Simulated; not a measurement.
# Quick settings and what they miss: Sr2Ir (P1, 3 atoms in the cell)

Self-consistent single point.

```xyz
3
Lattice="0.0000 3.6122 3.6122 3.6122 0.0000 3.6122 3.6122 3.6122 0.0000" Properties=species:S:1:pos:R:3 pbc="T T T"
Sr     5.4563     5.4026     5.3767
Sr     1.7964     1.8420     1.8023
Ir    -0.0282    -0.0201     0.0455
```

Computed with LDA (PW92), default PAW files made with PBE (plane waves).

Base settings: basis.ecutwfc = 420 eV; kpoints.mp_grid.grid = 8 8 8; hamiltonian.xc = lda; hamiltonian.pseudopotentials = {kind: paw} (the program's default PAW files); scf.occupations.method = fermi_dirac; scf.occupations.width = 0.1 eV.

Tight run (finer mesh or higher cutoff; not a proven limit): basis.ecutwfc: 420 eV → 590 eV; kpoints.mp_grid.grid: 8 8 8 → 11 11 11; scf.convergence.dr2_threshold: default (1e-07 eV) → 1e-09 eV. It gave Fermi level (on the code's own zero) 8.91 eV; pressure -3.26 GPa; largest force (vector length) 0.300 eV/Å.

Quick runs, as changes from the base:
- A: the base itself
- B: basis.ecutwfc: 420 eV → 335 eV; kpoints.mp_grid.grid: 8 8 8 → 2 2 2; scf.occupations.method: fermi_dirac → gaussian; scf.occupations.width: 0.1 eV → 0.136 eV; kpoints.mp_grid.shift: default → 0.5 0.5 0.5
- C: basis.ecutwfc: 420 eV → 210 eV; hamiltonian.xc: lda → pbesol; kpoints.mp_grid.shift: default → 0.5 0.5 0.5 [PBEsol]
- D: basis.ecutwfc: 420 eV → 295 eV; kpoints.mp_grid.grid: 8 8 8 → 4 4 4; scf.convergence.dr2_threshold: default (1e-07 eV) → 0.001 eV
- E: kpoints.mp_grid.grid: 8 8 8 → 4 4 4; scf.occupations.method: fermi_dirac → cold; scf.occupations.width: 0.1 eV → 0.5 eV; scf.convergence.dr2_threshold: default (1e-07 eV) → 0.0001 eV
- F: basis.ecutwfc: 420 eV → 335 eV; kpoints.mp_grid.grid: 8 8 8 → 6 6 6

Energies are extrapolated to zero smearing width, which holds to low order in the width alone.

Dashes: energy of C, another energy zero.

† marks runs with another functional, U, potentials or spin treatment: their distance from the tight run is not a convergence error alone.

The count of work is k-points × plane waves × bands × iterations; it is no time. 

Pressures in the table are the program's without its Pulay estimate, at a fixed set of plane waves; the tight run's value above holds the estimate.

The starting cell comes from a database of computed structures (which also holds hypothetical and non-ambient phases and stackings), without a prior relaxation at this level. Its atoms were displaced at random from the sites of space group no. 225. Spin polarisation is off. In the base run, with a pressure of about -3 GPa the cell is away from its equilibrium volume at this level.

| run | energy less tight (meV/atom) | pressure less tight (GPa) | largest miss in a force vector (eV/Å) | count of work / tight |
|---|---|---|---|---|
| A | 0.7 | -0.01 | 0.000 | 0.20 |
| B | 54.2 | -0.27 | 0.340 | 0.0020 |
| C† | – | -59.15 | 0.120 | 0.071 |
| D | 77.8 | -4.00 | 0.002 | 0.012 |
| E | -20.5 | -0.53 | 0.006 | 0.014 |
| F | 10.0 | -0.60 | 0.002 | 0.057 |

Among the runs at the tight run's level, the energy misses run from 0.7 to 77.8 meV/atom.

Keys are those of the program.
